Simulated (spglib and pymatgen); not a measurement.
# CaCu$_{3}$(IrO$_{3}$)$_{4}$ structure problem

Space group Im-3 (No. 204); a = 7.529 Å, b = 7.529 Å, c = 7.529 Å, α = 90.00°, β = 90.00°, γ = 90.00°

| atom | site | symmetry | x | y | z |
|---|---|---|---|---|---|
| Ca | 2a | m-3. | 0.0000 | 0.0000 | 0.0000 |
| Cu | 6b | mmm.. | 0.0000 | 0.0000 | 0.5000 |
| Ir | 8c | .-3. | 0.2500 | 0.2500 | 0.2500 |
| O | 24g | m.. | 0.0000 | 0.1691 | 0.3053 |

Problem. With the formal charges Ca +2, Cu +2, Ir +4, O -2, give the electrostatic site potentials and the Ewald energy per formula unit.

Solution. Ewald energy -735.94 eV per CaCu3(IrO3)4 (-71007 kJ/mol). Potentials: Ca (2a) -21.25 V, Cu (6b) -25.98 V, Ir (8c) -43.24 V, O (24g) 24.24 V (zero of potential: the cell average). This is the point-charge term alone, without repulsion, polarisation or covalency.

Coordinates from mp-1105220 of the Materials Project (computed, not measured). Worked out with spglib and pymatgen to 0.01 Å.
